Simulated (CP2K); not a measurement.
Two runs for the O K edge of gamma-butyrolactone. Run A: CP2K XAS_TDP, all-electron GAPW, PBEh(45%), aug-cc-pVDZ, TDA, no relativity. Run B differs in one setting.

First lines with a strength over 0.0015. A:

| atom | energy (eV) | states | strength, one atom |
| --- | --- | --- | --- |
| O1 (bonded to C) | 527.43 | 1 | 0.0396 |
|  | 532.62 | 1 | 0.0037 |
|  | 533.00 | 1 | 0.0019 |
|  | 534.14 | 1 | 0.0022 |
|  | 534.89 | 1 | 0.0024 |
| O6 (bonded to 2 C) | 530.74 | 1 | 0.0180 |
|  | 532.12 | 1 | 0.0252 |
|  | 532.57 | 1 | 0.0055 |
|  | 533.34 | 1 | 0.0040 |
|  | 533.69 | 1 | 0.0103 |

B:

| atom | energy (eV) | states | strength, one atom |
| --- | --- | --- | --- |
| O1 (bonded to C) | 532.40 | 1 | 0.0393 |
|  | 537.60 | 1 | 0.0036 |
|  | 537.97 | 1 | 0.0019 |
|  | 539.11 | 1 | 0.0022 |
|  | 539.86 | 1 | 0.0024 |
| O6 (bonded to 2 C) | 535.22 | 1 | 0.0178 |
|  | 536.61 | 1 | 0.0249 |
|  | 537.05 | 1 | 0.0054 |
|  | 537.83 | 1 | 0.0040 |
|  | 538.17 | 1 | 0.0102 |

Which was it: GW2X switched on, the basis, the functional, scalar relativity switched on?

GW2X switched on. GW2X shifts an atom's lines together and keeps their spacings. Against PBEh(45%) in aug-cc-pVDZ, the leading lines move by +4.97 eV (O1, to 532.40) and +4.48 eV (O6, to 535.22).

Measured cost of this study's runs, whether or not they are used above (CP2K, core-level spectrum, PBEh(45%), all-electron, C4H6O2, 12 atoms, basis aug-cc-pVDZ): 2 runs, 30 to 81 s each, on 2 threads of Arm Neoverse V1, shared host.

[Hosts, paths, dates, database ids (printed as entryN), source tags and the programs' standing remarks are cut or masked in the printed files.]
